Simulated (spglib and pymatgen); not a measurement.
# Zr₄Co₇Ge₆ in Im-3m

```cif
data_Co14Ge12Zr8
_chemical_formula_sum 'Zr8 Co14 Ge12'
_space_group_name_H-M_alt 'Im-3m'
_space_group_IT_number 229
_space_group_name_Hall '-I 4 2 3'
_cell_length_a 7.82383
_cell_length_b 7.82383
_cell_length_c 7.82383
_cell_angle_alpha 90.000
_cell_angle_beta 90.000
_cell_angle_gamma 90.000
loop_
_atom_site_label
_atom_site_type_symbol
_atom_site_symmetry_multiplicity
_atom_site_Wyckoff_symbol
_atom_site_fract_x
_atom_site_fract_y
_atom_site_fract_z
_atom_site_occupancy
Zr1 Zr 8 c 0.25000 0.25000 0.25000 1
Co1 Co 2 a 0.00000 0.00000 0.00000 1
Co2 Co 12 d 0.00000 0.25000 0.50000 1
Ge1 Ge 12 e 0.00000 0.00000 0.31997 1
```

Decompose the zone-centre vibrations into irreducible representations and say which are IR or Raman active.

Point group m-3m, 17 atoms in the primitive cell, 51 modes. Γ = A1g + A2g + 2Eg + 2T1g + 2T2g + A2u + Eu + 7T1u + 3T2u. Acoustic: T1u. IR active: 6T1u. Raman active: A1g + 2Eg + 2T2g. Silent: A2g + 2T1g + A2u + Eu + 3T2u. (Labels as in phonopy's character tables, standard setting.)

The structure is the DFT-relaxed one (GGA, GGA+U or r2SCAN) of Materials Project entry mp-18135. (spglib and pymatgen; tolerance 0.01 Å.)
